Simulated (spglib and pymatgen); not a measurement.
Space group P6₃/mmc (No. 194); a = 6.009 Å, b = 6.009 Å, c = 14.721 Å, α = 90.00°, β = 90.00°, γ = 120.00°

| atom | site | symmetry | x | y | z |
|---|---|---|---|---|---|
| Ba | 4f | 3m. | 0.6667 | 0.3333 | 0.0981 |
| Ba | 2b | -6m2 | 0.0000 | 0.0000 | 0.2500 |
| Eu | 2a | -3m. | 0.0000 | 0.0000 | 0.0000 |
| Ru | 4f | 3m. | 0.3333 | 0.6667 | 0.1653 |
| O | 12k | .m. | 0.1789 | 0.3578 | 0.0914 |
| O | 6h | mm2 | 0.0174 | 0.5087 | 0.2500 |

### Question
List the spots of the zero-order Laue zone for the beam along [110].

### Answer
one of each Friedel pair, out to 0.41 1/Å (kinematic intensities, thin crystal, no double diffraction; above 0.5 % of the strongest):

| hkl | g (1/Å) | d (Å) | I (%) |
|---|---|---|---|
| 1 -1 0 | 0.192 | 5.204 | 0.7 |
| 1 -1 1 | 0.204 | 4.907 | 0.9 |
| 1 -1 -1 | 0.204 | 4.907 | 0.9 |
| 004 | 0.272 | 3.680 | 4.3 |
| 1 -1 3 | 0.280 | 3.570 | 23 |
| 1 -1 -3 | 0.280 | 3.570 | 23 |
| 1 -1 4 | 0.333 | 3.005 | 84 |
| 1 -1 -4 | 0.333 | 3.005 | 84 |
| 1 -1 5 | 0.390 | 2.563 | 10 |
| 1 -1 -5 | 0.390 | 2.563 | 10 |
| 2 -2 1 | 0.390 | 2.562 | 1.3 |
| 2 -2 -1 | 0.390 | 2.562 | 1.3 |
| 006 | 0.408 | 2.453 | 28 |
| 2 -2 2 | 0.408 | 2.453 | 5.1 |
| 2 -2 -2 | 0.408 | 2.453 | 5.1 |

Coordinates from mp-556259 of the Materials Project (computed, not measured). (spglib and pymatgen; tolerance 0.01 Å.)
